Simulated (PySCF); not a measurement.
Isomers of C2H2Cl2. Isolated molecules, 0 K electronic values unless said otherwise. Strings in code marks are SMILES.

The S1 excitation (TDA) from two functionals at the same geometries (r2SCAN-D4/def2-TZVP), both in PySCF: PBE-D3(BJ)/def2-TZVP and r2SCAN-D4/def2-TZVP. Excitations are Tamm–Dancoff values on a coarser integration grid. The basis has no diffuse functions, so Rydberg states are missing or too high.

| species | PBE-D3(BJ)/def2-TZVP (eV) |
|---|---|
| `C=C(Cl)Cl` | 5.65 |
| `Cl/C=C/Cl` | 5.63 |
| `Cl/C=C\Cl` | 5.81 |

**Question.** What does r2SCAN-D4/def2-TZVP give for each?

**Answer.** 
- `C=C(Cl)Cl`: 6.02
- `Cl/C=C/Cl`: 6.02
- `Cl/C=C\Cl`: 6.22
Over these rows, drawn at random from the members with no instability flagged (it was tested for open shells, ions and some series alone), PBE minus r2SCAN-D4: mean -0.39 eV, from -0.41 eV to -0.37 eV.
